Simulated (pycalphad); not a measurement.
An equivalent pycalphad script:

```python
from pycalphad import Database, equilibrium, calculate, variables as v
import numpy as np
db = Database('COST507.tdb')
comps = ['AL', 'TI', 'VA']
phases = ['AL11TI5', 'AL2TI', 'AL3M_D022', 'ALM_D019', 'ALTI', 'BCC_A2', 'FCC_A1', 'HCP_A3', 'LIQUID']
eq = equilibrium(db, comps, phases, {v.X('TI'): 0.1385, v.T: np.arange(2600, 499, -40), v.P: 101325, v.N: 1}, output=['HM', 'SM'])
```

Computed with pycalphad from the COST 507 light-alloy database (1999), at 1 atm. The data set is of 1999 and partly superseded. Amounts are mole fractions of atoms. Diffusion is slow at the low end, where real alloys seldom reach equilibrium.

Results at three of the temperatures:

```
T = 2080.00 K, P = 101325 Pa, N = 1 mol of atoms
G = -145097 J/mol, H = 54287 J/mol, S = 95.86 J/(mol K)  (SER reference)
chemical potentials (J/mol): Al -138331, Ti -187181
phase             fraction      x(Al)      x(Ti)
LIQUID              1.0000     0.8615     0.1385
```

```
T = 1880.00 K, P = 101325 Pa, N = 1 mol of atoms
G = -126261 J/mol, H = 47535 J/mol, S = 92.44 J/(mol K)  (SER reference)
chemical potentials (J/mol): Al -119216, Ti -170083
phase             fraction      x(Al)      x(Ti)
LIQUID              1.0000     0.8615     0.1385
```

```
T = 1520.00 K, P = 101325 Pa, N = 1 mol of atoms
G = -94394 J/mol, H = 27966 J/mol, S = 80.50 J/(mol K)  (SER reference)
chemical potentials (J/mol): Al -85773, Ti -148018
phase             fraction      x(Al)      x(Ti)
LIQUID              0.6986     0.9105     0.0895
AL3M_D022           0.3014     0.7480     0.2520
```

Changes of the phase set, refined by bisection:

```
T (K)         phases above        phases below
------  ------------------  ------------------
1581.0              LIQUID  AL3M_D022 + LIQUID
938.0   AL3M_D022 + LIQUID  AL3M_D022 + FCC_A1
```

Database names, with the compositions (at.%) that they take in these runs: AL3M_D022: Al 75 Ti 25. FCC_A1 is fcc.
